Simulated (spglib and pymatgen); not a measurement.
Space group Pmma (No. 51); a = 5.055 Å, b = 4.040 Å, c = 7.191 Å, α = 90.00°, β = 90.00°, γ = 90.00°

```tsv
atom	site	symmetry	x	y	z
Sm	2f	mm2	0.2500	0.5000	0.7174
In	2e	mm2	0.2500	0.0000	0.3467
Co	2a	.2/m.	0.0000	0.0000	0.0000
Co	2f	mm2	0.2500	0.5000	0.0910
```

The cell is strained by -3 % along [100]; perpendicular directions and fractional coordinates are kept.

Give the symmetry of the changed crystal and its independent sites.

Orthorhombic, point group mmm (order 8, from 8), Pearson symbol oP8. Sites in one of the equivalent settings:

Space group Pmma (No. 51); a = 4.9029 Å, b = 4.0396 Å, c = 7.1905 Å, α = 90.00°, β = 90.00°, γ = 90.00°

```
atom  site  symmetry       x       y       z
----  ----  --------  ------  ------  ------
Sm      2f       mm2  0.2500  0.5000  0.7174
In      2e       mm2  0.2500  0.0000  0.3467
Co      2a     .2/m.  0.0000  0.0000  0.0000
Co      2f       mm2  0.2500  0.5000  0.0910
```

Structure: Materials Project mp-1079575, relaxed with DFT. (spglib and pymatgen; tolerance 0.01 Å.)
